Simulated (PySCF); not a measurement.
Gas-phase reaction: GeF2 + 2 Cl2 = GeCl4 + F2

Method: PySCF energies (xtb for GFN2) plus ideal-gas RRHO corrections (1 bar). † marks an energy on the PBE0/def2-TZVP geometry and frequencies; other levels use their own. CCSD(T) freezes the core. All species are closed-shell singlets. Ge: all electrons, no relativistic terms. CCSD(T) isn't extrapolated to the basis-set limit; its ΔH°(298 K) is -42.2 kJ in def2-SVP and -8.2 kJ in def2-TZVPP. The harmonic model lacks anharmonicity and excited electronic states, which grow with temperature; levels with a mode under 35 cm⁻¹ are left out.

ΔH° and ΔS° at 298 K: BLYP/def2-TZVP† 86 kJ, -166 J/K; CCSD(T)/def2-SVP† -42 kJ, -166 J/K; GFN2-xTB 152 kJ, -159 J/K; HF/def2-TZVP† 30 kJ, -166 J/K; M06-2X/def2-TZVP† 19 kJ, -166 J/K.

Question: With the heat capacities included, give log10 K (1 bar) at 1000, 1200, 1600, 1800, 2000 K from BLYP/def2-TZVP†, CCSD(T)/def2-SVP†, GFN2-xTB, HF/def2-TZVP†, M06-2X/def2-TZVP†.

Answer: 
| T (K) | BLYP/def2-TZVP† | CCSD(T)/def2-SVP† | GFN2-xTB | HF/def2-TZVP† | M06-2X/def2-TZVP† |
|---|---|---|---|---|---|
| 1000 | -12.9 | -6.1 | -15.9 | -9.9 | -9.3 |
| 1200 | -12.0 | -6.4 | -14.5 | -9.6 | -9.1 |
| 1600 | -10.9 | -6.8 | -12.7 | -9.1 | -8.8 |
| 1800 | -10.6 | -6.8 | -12.1 | -8.9 | -8.6 |
| 2000 | -10.3 | -6.9 | -11.6 | -8.8 | -8.5 |
